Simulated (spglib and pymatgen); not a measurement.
# Na3PS4 structure problem

```yaml
crystal:
  lattice:
    - [-3.47334, 3.47334, 3.47334]
    - [3.47334, -3.47334, 3.47334]
    - [3.47334, 3.47334, -3.47334]
  atoms:
    - { symbol: Na, position: [0.00000, 0.50000, 0.50000] }
    - { symbol: Na, position: [0.50000, 0.00000, 0.50000] }
    - { symbol: Na, position: [0.50000, 0.50000, 0.00000] }
    - { symbol: P, position: [0.00000, 0.00000, 0.00000] }
    - { symbol: S, position: [0.34168, 0.00000, 0.00000] }
    - { symbol: S, position: [0.00000, 0.00000, 0.34168] }
    - { symbol: S, position: [0.00000, 0.34168, 0.00000] }
    - { symbol: S, position: [0.65832, 0.65832, 0.65832] }
```

Task: Compute the reciprocal basis b1, b2, b3 (a_i·b_j = 2π δ_ij).

Result: rows in 1/Å:
```
0.0000  0.9045  0.9045
0.9045  0.0000  0.9045
0.9045  0.9045  0.0000
```

Zone volume 1.480 Å⁻³.

Task: How many irreducible k-points remain of a Γ-centred 6×6×6 mesh, with time reversal?

Result: 16 of 216.

Coordinates from mp-985584 of the Materials Project (computed, not measured). Worked out with spglib and pymatgen to 0.01 Å.
